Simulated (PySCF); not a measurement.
Gas-phase reaction: In(CH3)3 = InCH3 + 2 CH3

Method: PySCF energies plus ideal-gas RRHO corrections (1 bar). † marks an energy on the PBE0/def2-TZVP geometry and frequencies; other levels use their own. MP2 and CCSD(T) freeze the core. Open shells (unrestricted): CH3 (multiplicity 2); the rest are closed-shell singlets. B3LYP is the form with VWN-RPA correlation. In: scalar-relativistic def2 core potential, no spin-orbit coupling. Methyl groups turn as free rotors in In(CH3)3. InCH3: computed as isolated molecules; such fragments, hydroxides, amides, oligomers or adducts are transient or little studied in the gas. MP2 isn't extrapolated to the basis-set limit; its ΔH°(298 K) is 378.5 kJ in def2-SVP and 395.9 kJ in def2-TZVPP. CCSD(T) isn't extrapolated to the basis-set limit. The harmonic model lacks anharmonicity and excited electronic states, which grow with temperature; levels with a mode under 35 cm⁻¹ are left out. Soft modes under 120 cm⁻¹ make the harmonic entropy rough for In(CH3)3.

```json
[
 {"level": "B3LYP/def2-TZVP†", "ΔE electronic, kJ": "343", "ΔH°(298 K), kJ": "320", "ΔS°(298 K), J/K": "278", "ΔG°(1600 K), kJ": "-123"},
 {"level": "BLYP/def2-TZVP†", "ΔE electronic, kJ": "329", "ΔH°(298 K), kJ": "307", "ΔS°(298 K), J/K": "278", "ΔG°(1600 K), kJ": "-136"},
 {"level": "CCSD(T)/def2-SVP†", "ΔE electronic, kJ": "369", "ΔH°(298 K), kJ": "346", "ΔS°(298 K), J/K": "278", "ΔG°(1600 K), kJ": "-97"},
 {"level": "M06-2X/def2-TZVP†", "ΔE electronic, kJ": "401", "ΔH°(298 K), kJ": "378", "ΔS°(298 K), J/K": "278", "ΔG°(1600 K), kJ": "-65"},
 {"level": "MP2/def2-TZVPP†", "ΔE electronic, kJ": "418", "ΔH°(298 K), kJ": "396", "ΔS°(298 K), J/K": "278", "ΔG°(1600 K), kJ": "-47"},
 {"level": "PBE/def2-SVP", "ΔE electronic, kJ": "388", "ΔH°(298 K), kJ": "366", "ΔS°(298 K), J/K": "278", "ΔG°(1600 K), kJ": "-77"},
 {"level": "PBE0/def2-TZVP", "ΔE electronic, kJ": "383", "ΔH°(298 K), kJ": "361", "ΔS°(298 K), J/K": "278", "ΔG°(1600 K), kJ": "-82"},
 {"level": "r2SCAN/def2-TZVP†", "ΔE electronic, kJ": "366", "ΔH°(298 K), kJ": "344", "ΔS°(298 K), J/K": "278", "ΔG°(1600 K), kJ": "-99"},
 {"level": "ωB97M-V/def2-TZVP†", "ΔE electronic, kJ": "406", "ΔH°(298 K), kJ": "384", "ΔS°(298 K), J/K": "278", "ΔG°(1600 K), kJ": "-59"}
]
```
ΔH° is lowest at BLYP/def2-TZVP† and highest at MP2/def2-TZVPP†. No reference value is set beside these.
